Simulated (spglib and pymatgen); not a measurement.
The cell below is in an arbitrary setting: basis, origin, orientation and order of atoms are not standard.

```
Ag3Au
1.0
   -4.11109     0.00000     0.00000
    0.00000    -4.11109     4.11109
   -4.11109     0.00000     4.11109
Ag Au
3 1
Cartesian
 -4.62082  -0.82941   3.16377
 -2.56528  -2.88496   3.16377
 -4.62082  -2.88496   5.21932
 -2.56528  -0.82941   1.10823
```

### Question
Find the space group, the conventional cell and the occupied Wyckoff positions.

### Answer
Cubic, point group m-3m, Pearson symbol cP4, Cu3Au type structure; the primitive cell holds 4 atoms. Sites, in one of the equivalent choices of origin:

Space group Pm-3m (No. 221); a = 4.111 Å, b = 4.111 Å, c = 4.111 Å, α = 90.00°, β = 90.00°, γ = 90.00°

| atom | site | symmetry | x | y | z |
|---|---|---|---|---|---|
| Ag | 3c | 4/mm.m | 0.0000 | 0.5000 | 0.5000 |
| Au | 1a | m-3m | 0.0000 | 0.0000 | 0.0000 |

The structure is the DFT-relaxed one (GGA, GGA+U or r2SCAN) of Materials Project entry mp-1183137. (spglib and pymatgen; tolerance 0.01 Å.)
